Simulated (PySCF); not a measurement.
Gas-phase reaction: 3 CH₃I + C₃H₄ (propyne) → 3 HI + 2 C₃H₅ (allyl)

Energies from PySCF, thermal terms from the rigid-rotor harmonic-oscillator model, ideal gas at 1 bar. † marks an energy on the PBE0/def2-TZVP geometry and frequencies; other levels use their own. CCSD(T) freezes the core. Open shells (unrestricted): C₃H₅ (allyl) (multiplicity 2); the rest are closed-shell singlets. I: scalar-relativistic def2 core potential, no spin-orbit coupling. CCSD(T) isn't extrapolated to the basis-set limit. Warning, spin contamination: C₃H₅ (allyl) (CCSD(T)/def2-SVP†).

```json
[
 {"level": "BLYP/def2-TZVP†", "ΔH°(298 K), kJ": "…"},
 {"level": "CCSD(T)/def2-SVP†", "ΔH°(298 K), kJ": "127"},
 {"level": "PBE0/def2-TZVP", "ΔH°(298 K), kJ": "…"},
 {"level": "LDA/def2-TZVP†", "ΔH°(298 K), kJ": "190"},
 {"level": "ωB97M-V/def2-TZVP†", "ΔH°(298 K), kJ": "176"}
]
```

Problem. Some entries are withheld; supply them.

Solution. 
- BLYP/def2-TZVP†, ΔH°(298 K), kJ: 138
- PBE0/def2-TZVP, ΔH°(298 K), kJ: 154
